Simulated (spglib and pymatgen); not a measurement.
Space group P-6m2 (No. 187); a = b = 5.125 Å, c = 4.188 Å, α = β = 90.00°, γ = 120.00°

| atom | site | symmetry | x | y | z |
|---|---|---|---|---|---|
| Pr | 1e | -6m2 | 0.6667 | 0.3333 | 0.0000 |
| Cu | 1c | -6m2 | 0.3333 | 0.6667 | 0.0000 |
| Cu | 3k | mm2 | 0.1702 | 0.3404 | 0.5000 |
| Pd | 1a | -6m2 | 0.0000 | 0.0000 | 0.0000 |

Do the factor-group analysis of the Γ-point phonons.

Point group -6m2, 6 atoms in the primitive cell, 18 modes. Γ = A1' + A2' + 5E' + 4A2'' + E''. Acoustic: E' + A2''. IR active: 4E' + 3A2''. Raman active: A1' + 4E' + E''. Silent: A2'. (Labels as in phonopy's character tables, standard setting.)

Structure: Materials Project mp-1219996, relaxed with DFT. Analysis: spglib and pymatgen, 0.01 Å.
